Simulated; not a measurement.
# What K3SBr (built on the sites of a database entry of K3BrO) distorts into, part 2 of 2

Wanted: the energy along a soft mode of K3SBr (built on the sites of a database entry of K3BrO) and the structure at the end.

DFT PBEsol, scalar-relativistic, plane waves, PAW.

So far, highest frequency on the path or at a solved wavevector (cm⁻¹): step 2 (response at finite wavevector) 270. Also lowest frequency on the path (cm⁻¹): step 2 -59.2.

The structure was built from a prototype and need not be the compound's stable phase.

### Step 6. Relaxing from the distorted cell

Starting from the lowest point found, all atoms and the cell are let go, so that strain and other modes of the same symmetry can join in.

input.yaml reads:

```yaml
crystal:
  lattice:
    - [-5.9008926545, 0.0, 0.0]
    - [0.0, -5.9008926545, -5.9008926545]
    - [0.0, -5.9008926545, 5.9008926545]
  atoms:
    - { symbol: K, position: [0.0, 0.6991602343, 0.1991602343] }
    - { symbol: K, position: [0.0, 0.3008397657, 0.8008397657] }
    - { symbol: K, position: [0.0, 0.8008397657, 0.6991602343] }
    - { symbol: K, position: [0.0, 0.1991602343, 0.3008397657] }
    - { symbol: K, position: [0.5, 0.0, 0.0] }
    - { symbol: K, position: [0.5, 0.5, 0.5] }
    - { symbol: Br, position: [0.5, 0.0, 0.5] }
    - { symbol: Br, position: [0.5, 0.5, 0.0] }
    - { symbol: S, position: [0.0, 0.5, 0.5] }
    - { symbol: S, position: [0.0, 1.0, 1.0] }
kpoints:
  mp_grid: { grid: [4, 4, 4] }
hamiltonian:
  xc: pbesol
scf:
  occupations: { method: fixed }
output:
  forces: true
  stress: true
  eigenvalues: true
relax:
  adjacent_minimum: "off"
  f_tol: 0.002
  max_steps: 120
  cell: { stress_tol: 0.03 }
```

The run is started by

```console
$ dft run input.yaml --threads 8 --pin off --max-ram 14336MiB --backend cpu --events-out ev --progress --plain --runs-dir out
```

Numbers of over 12 decimals in the logs are rounded to 6 here.

Log:

```text
[...]
Crystal: 10 atoms, lattice volume = 410.944 Å³
Basis set: ecut = 420 eV, 7971 PW (Γ), exchange–correlation on 80×120×120 points (8 copies of the dense FFT grid, shifted against one another)
Bands: 50, of which v1, the nominal top of the filled ones, is band 40 counted from 1 (39 counted from 0)
Symmetry: 16 space group operations
[...]
k-points: 18 of 64
[...]
SCF iter   1: F=—  HF=-16351.155402 eV  |F-HF|=—  |Δ(HF+E_count)|=         —  Δρ=2.29e-3  dr2=4.62e-2  ethr=1.77e-3  ⟨swp⟩=5.0  Hψ=3459  notcnv=0  defer=127
[...]
SCF iter   7: F=-16351.140447 eV  HF=-16351.140447 eV  |F-HF|=4.36e-8  |Δ(HF+E_count)|=   5.62e-7  Δρ=1.33e-6  dr2=1.33e-8  ethr=1.25e-10  ⟨swp⟩=18.3  Hψ=5941  notcnv=0
SCF 1 converged in 7 iterations: F = -16351.140447 eV  dr2 = 1.33e-8
[...]
relax step   1: F+E_penalty+E_count = -16351.14044702 eV  Δ(F+E_penalty+E_count) = +0.000e0 eV  max|allowed force component| = 1.709e-1 eV/Å  Δτ_max = 0.0000 Å  P = -0.372 GPa  Ω = 410.944 Å³  (7 SCF iters, dr2 threshold 1.00e-7 eV, accepted)
Crystal: 10 atoms, lattice volume = 405.540 Å³
Basis set: ecut = 420 eV, 7883 PW (Γ), exchange–correlation on 80×120×120 points (8 copies of the dense FFT grid, shifted against one another)
[...]
iter 1 solved again at ethr=5.35e-5 eV; its pass at ethr=3.10e-3 eV (dr2=4.28e-2 eV) is discarded
[...]
SCF iter   6: F=-16351.219541 eV  HF=-16351.219541 eV  |F-HF|=1.00e-7  |Δ(HF+E_count)|=   3.27e-6  Δρ=4.67e-6  dr2=1.15e-7  ethr=1.25e-9  ⟨swp⟩=12.9  Hψ=5189  notcnv=0
SCF 2 converged in 6 iterations: F = -16351.219541 eV  dr2 = 1.15e-7
[...]
relax step   2: F+E_penalty+E_count = -16351.21954134 eV  Δ(F+E_penalty+E_count) = -7.909e-2 eV  max|allowed force component| = 1.685e-1 eV/Å  Δτ_max = 0.0927 Å  P = -0.331 GPa  Ω = 405.540 Å³  energy of the carried Pulay correction = +9.592e-5 eV  (6 SCF iters, dr2 threshold 1.00e-6 eV, accepted)
Crystal: 10 atoms, lattice volume = 392.049 Å³
Basis set: ecut = 420 eV, 7651 PW (Γ), exchange–correlation on 80×120×120 points (8 copies of the dense FFT grid, shifted against one another)
[...]
SCF iter   6: F=-16351.351948 eV  HF=-16351.351947 eV  |F-HF|=1.03e-6  |Δ(HF+E_count)|=   9.64e-6  Δρ=9.57e-6  dr2=4.49e-7  ethr=1.25e-9  ⟨swp⟩=13.2  Hψ=5612  notcnv=0
SCF 3 converged in 6 iterations: F = -16351.351948 eV  dr2 = 4.49e-7
relax step   3: F+E_penalty+E_count = -16351.35194779 eV  Δ(F+E_penalty+E_count) = -1.324e-1 eV  max|allowed force component| = 1.065e-1 eV/Å  Δτ_max = 0.1923 Å  P = -0.143 GPa  Ω = 392.049 Å³  energy of the carried Pulay correction = +3.410e-4 eV  (6 SCF iters, dr2 threshold 1.00e-6 eV, accepted)
[...]
relax step   4: F+E_penalty+E_count = -16351.40048040 eV  Δ(F+E_penalty+E_count) = -4.853e-2 eV  max|allowed force component| = 4.555e-2 eV/Å  Δτ_max = 0.1941 Å  P = -0.075 GPa  Ω = 381.301 Å³  energy of the carried Pulay correction = +5.422e-4 eV  (6 SCF iters, dr2 threshold 7.08e-7 eV, accepted)
[...]
relax step   5: F+E_penalty+E_count = -16351.40618064 eV  Δ(F+E_penalty+E_count) = -5.700e-3 eV  max|allowed force component| = 5.837e-3 eV/Å  Δτ_max = 0.0305 Å  P = +0.009 GPa  Ω = 379.511 Å³  energy of the carried Pulay correction = +5.762e-4 eV  (6 SCF iters, dr2 threshold 1.30e-7 eV, accepted)
[...]
relax step   6: F+E_penalty+E_count = -16351.40646716 eV  Δ(F+E_penalty+E_count) = -2.865e-4 eV  max|allowed force component| = 1.438e-4 eV/Å  Δτ_max = 0.0087 Å  P = -0.009 GPa  Ω = 379.312 Å³  energy of the carried Pulay correction = +5.800e-4 eV  (6 SCF iters, dr2 threshold 9.55e-9 eV, accepted)
Basis set: ecut = 420 eV, 7443 PW (Γ), exchange–correlation on 80×108×108 points (8 copies of the dense FFT grid, shifted against one another)
[...]
SCF iter   5: F=-16351.405818 eV  HF=-16351.405818 eV  |F-HF|=7.09e-11  |Δ(HF+E_count)|=  3.69e-10  Δρ=9.96e-8  dr2=2.24e-11  ethr=1.00e-12  ⟨swp⟩=18.9  Hψ=5845  notcnv=0
SCF 7 converged in 5 iterations: F = -16351.405818 eV  dr2 = 2.24e-11
relax step   7: F+E_penalty+E_count = -16351.40581790 eV  Δ(F+E_penalty+E_count) = +6.493e-4 eV  max|allowed force component| = 1.616e-4 eV/Å  Δτ_max = 0.0000 Å  P = -0.008 GPa  Ω = 379.312 Å³  stress off target by 1.70e-2 GPa  SCF on the basis re-selected at this cell (its energy is not comparable with the rows above)  (5 SCF iters)
basis re-selected at this cell: Δ(F+E_penalty+E_count) = +6.493e-4 eV, ΔP = +0.001 GPa vs the last step (what re-selecting the basis moved, of the pressure what is left beyond the Pulay correction that the steps carried, after the strain that the cell walked since its last selection, with what the two solves' SCF thresholds leave and, on support functions, any second-order correction that the steps lacked; it is no measure of the basis error at this ecutwfc). The dense FFT grid was sized anew with the basis: this SCF ran on 40×54×54 points, the steps before it on 40×60×60, so part of this shift can come from that change (see relax.cell in the input reference). [rest of the remark cut]
SCF converged after 5 iterations
Free energy (F): -16351.405818 eV
[...]
Internal energy: -16351.405818 eV  (E = F + TS)
E sigma→0 (E₀):  -16351.405818 eV
Fermi energy:    2.356829 eV
[...]
--- Forces (eV/Å), atoms counted from 1 ---
  atom   1  K     -0.00000000    -0.00016155     0.00000000
  atom   2  K      0.00000000     0.00016155    -0.00000000
  atom   3  K     -0.00000000    -0.00000000     0.00016155
  atom   4  K      0.00000000     0.00000000    -0.00016155
  atom   5  K      0.00000000     0.00000000     0.00000000
  atom   6  K     -0.00000000     0.00000000    -0.00000000
  atom   7  Br     0.00000000     0.00000000     0.00000000
  atom   8  Br    -0.00000000     0.00000000     0.00000000
  atom   9  S      0.00000000     0.00000000     0.00000000
  atom  10  S      0.00000000     0.00000000    -0.00000000
  max |Σ_I F_I| component: 4.34e-19 eV/Å
--- Stress (GPa, compression-positive) ---
       -0.016970       0.000000       0.000000
        0.000000      -0.004124      -0.000000
        0.000000      -0.000000      -0.004124
  P = ⅓ Tr σ = -0.0084 GPa (-0.084 kbar)
--- Band table (eV; the first three rows and the last of 18) ---
  k-point 0: bands = [... 36 lower, 2.2244, 2.2244, 2.2778, 2.3568, 4.1259, 6.0487, 6.3191, 6.4506, ... 6 higher]
  k-point 1: bands = [... 36 lower, 2.0992, 2.1331, 2.2835, 2.3391, 4.4769, 5.9573, 6.3583, 6.5004, ... 6 higher]
  k-point 2: bands = [... 36 lower, 1.9747, 1.9747, 2.3054, 2.3054, 5.2355, 5.2355, 6.6010, 6.6010, ... 6 higher]
  k-point 17: bands = [... 36 lower, 1.6826, 1.6826, 2.1394, 2.1394, 6.1102, 6.1102, 6.1692, 6.1692, ... 6 higher]
--- Relaxed structure (6 steps of the walk, 6 accepted, 1 SCFs on fresh bases) ---
  F+E_penalty+E_count = -16351.40581790 eV   max|allowed force component| = 1.616e-4 eV/Å   (the final SCF, on the basis selected at the relaxed cell)
  cell:  # Å, volume = 379.3121 Å³
    - [-5.923779, 0, 0]
    - [0, -5.658274, -5.658274]
    - [0, -5.658274, 5.658274]
  atoms:
    - { symbol: K, position: [0, 0.660408, 0.160408] }
    - { symbol: K, position: [0, 0.339592, 0.839592] }
    - { symbol: K, position: [0, 0.839592, 0.660408] }
    - { symbol: K, position: [0, 0.160408, 0.339592] }
    - { symbol: K, position: [0.5, -1.3228940262017158e-19, -1.3228940262017163e-19] }
    - { symbol: K, position: [0.5, 0.5, 0.5] }
    - { symbol: Br, position: [0.5, 0.0, 0.5] }
    - { symbol: Br, position: [0.5, 0.5, 0.0] }
    - { symbol: S, position: [0, 0.5, 0.5] }
    - { symbol: S, position: [0, 1.0, 1.0] }
```

It took 19 s on 8 threads of Arm Neoverse V2, shared host; peak memory 1.3 GiB.

The steps of the relaxation:

```tsv
step	energy less that of the first step (eV)	largest force component (eV/Å)	pressure (GPa)	volume (Å³)
1	0.0000	0.1709	-0.37	410.94
2	-0.0791	0.1685	-0.33	405.54
3	-0.2115	0.1065	-0.14	392.05
4	-0.2600	0.0456	-0.07	381.30
5	-0.2657	0.0058	0.01	379.51
6	-0.2660	0.0001	-0.01	379.31
7*	-0.2654	0.0002	-0.01	379.31
```

Relaxation steps marked * repeat the geometry before them on a plane-wave basis chosen anew for their cell, so energy and pressure can jump there.

The run keeps the 16 symmetry operations that it works with, so distortions that break them were not tested.

```tsv
cell as run	before	after	change
a (Å)	5.901	5.924	+0.4 %
b (Å)	8.345	8.002	-4.1 %
c (Å)	8.345	8.002	-4.1 %
volume (Å³/atom)	41.09	37.93	-7.7 %
```

The atoms that moved most (Å, as changes of fractional coordinates times the final cell):

```tsv
atom	dx	dy	dz	length
K1	0.000	0.439	0.000	0.439
K2	0.000	-0.439	0.000	0.439
K3	0.000	0.000	-0.439	0.439
K4	0.000	0.000	0.439	0.439
```

The relaxed structure:

```xyz
10
Lattice="-5.9238 0.0000 0.0000 0.0000 -5.6583 -5.6583 0.0000 -5.6583 5.6583" Properties=species:S:1:pos:R:3 pbc="T T T"
K     0.0000   -4.6444   -2.8291
K     0.0000   -6.6721    2.8291
K     0.0000   -8.4874   -1.0139
K     0.0000   -2.8291    1.0139
K    -2.9619    0.0000    0.0000
K    -2.9619   -5.6583    0.0000
Br   -2.9619   -2.8291    2.8291
Br   -2.9619   -2.8291   -2.8291
S     0.0000   -5.6583    0.0000
S     0.0000  -11.3165    0.0000
```

This step gave:

- pressure: -0.008406 GPa
- gap on the k-mesh: 1.769 eV
- volume per atom: 37.93 Å³

The distorted start has space group P4/mbm; the relaxation ends in P4/mbm.

### Step 7. The phases reached

The phases reached along the modes that were followed are set side by side.

Energies are those of the first relaxation, on the mesh of the frozen mode; space group, volume and gap are those of the last relaxation. Phases, by row:

```tsv
mode frozen in	space group	energy from parent (meV/atom)	volume (Å³/atom)	gap on mesh (eV)	lowest zone-centre optical mode (cm⁻¹)	largest shift (Å)
parent	Pm-3m	0	41.09	1.707	–	–
q = (-0.5, -0.5, -0.5), 59i cm⁻¹	I4/mcm	-54.82	37.95	1.768	–	1.013
q = (-0.5, -0.5, -0.5), 59i cm⁻¹	R-3c	-66.43	38.54	1.807	–	0.891
q = (-0.5, -0.5, -0.5), 59i cm⁻¹	Imma	-76.12	38.27	1.794	–	1.081
q = (0, -0.5, -0.5), 59i cm⁻¹	P4/mbm	-54.56	37.93	1.769	–	1.014
```

### Step 8. Outcome

- unstable mode of the parent: q = (0, -0.5, -0.5), 59i cm⁻¹
- depth at the lowest point sampled: 28.0 meV/atom
- largest atomic shift at that point: 0.6 Å
- space group reached (within 0.01 Å): P4/mbm
- energy gained over the parent (first relaxation, on the mesh of the frozen mode): 54.6 meV/atom
- volume per atom, phase reached: 37.9 Å³
- gap on the k-mesh, phase reached: 1.77 eV

What this shows: Along this mode the structure falls into P4/mbm, 54.6 meV/atom below the parent. At the parent's cell the well is 28.02 meV/atom deep on the steps tried, with its lowest point at a shift of 0.6 Å. That is the last step tried, so the steps alone don't bracket the bottom of the well. Relaxing atoms and cell changes the gain by +26.54 meV/atom against the lowest step (energies at zero smearing). The modes of the phase reached were not computed on this path. Of the 4 patterns followed to their end from this parent, this one ends 21.6 meV/atom above the lowest, Imma. Another end point lies within 1 meV/atom; how such a difference moves with mesh and cutoff was not tested. Each path keeps the symmetry of its pattern, so a lower phase may lie along a pattern not tried. The starting cell was built on a prototype and not taken from a measurement, so the phase need not exist.

[Logs are printed without paths, hosts, clocks, repeated set-up lines and the standing remarks that a program may print on its own settings, such as how far it seeks lower states.]

[Hosts, paths, dates, database ids (printed as entryN), source tags and the programs' standing remarks are cut or masked in the printed files.]
